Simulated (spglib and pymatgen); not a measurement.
V2O5 structure problem

V$_{2}$O$_{5}$: monoclinic, a = 12.0512 Å, b = 4.7243 Å, c = 5.3924 Å, α = 90.00°, β = 103.65°, γ = 90.00°.

Problem. Compute d for (2 0 -1) and (-1 0 2) and their interplanar angle.

Solution. d(2 0 -1) = 4.463 Å, d(-1 0 2) = 2.696 Å, angle between normals 145.1°; both lie in the zone [0 -1 0].

Problem. Give the spacings of the planes (201) and (-2 -1 3) and the angle between them.

Solution. d(201) = 3.515 Å, d(-2 -1 3) = 1.677 Å, angle between normals 55.8°; both lie in the zone [1 -8 -2].

Problem. Give the spacings of the planes (120) and (201) and the angle between them.

Solution. d(120) = 2.316 Å, d(201) = 3.515 Å, angle between normals 81.4°; both lie in the zone [2 -1 -4].

The structure is the DFT-relaxed one (GGA, GGA+U or r2SCAN) of Materials Project entry mp-542844. By spglib and pymatgen, symprec 0.01 Å.
